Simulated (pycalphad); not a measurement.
CALPHAD calculation (pycalphad, COST 507 light-alloy database (1999)), 1 atm. No gas phase is included, though pure Al would boil below 2777 °C. The database dates from 1999; later assessments differ in places, in temperatures and in the compounds included. Diffusion is slow at the low end, where real alloys seldom reach equilibrium.

Al-69.1Ta (at.%): equilibrium cooling sequence

```json
[
 {"T (°C)": "2223.8", "phases above": "liquid", "phases below": "bcc + liquid"},
 {"T (°C)": "1997.3", "phases above": "bcc + liquid", "phases below": "liquid + SIGMA"},
 {"T (°C)": "1811.4", "phases above": "liquid + SIGMA", "phases below": "SIGMA"}
]
```

Changes were sought between steps of 75 K, so a narrower field can be missed.

Database names, with the compositions (at.%) that they take in these runs: SIGMA: Ta 69-72 Al 28-31.
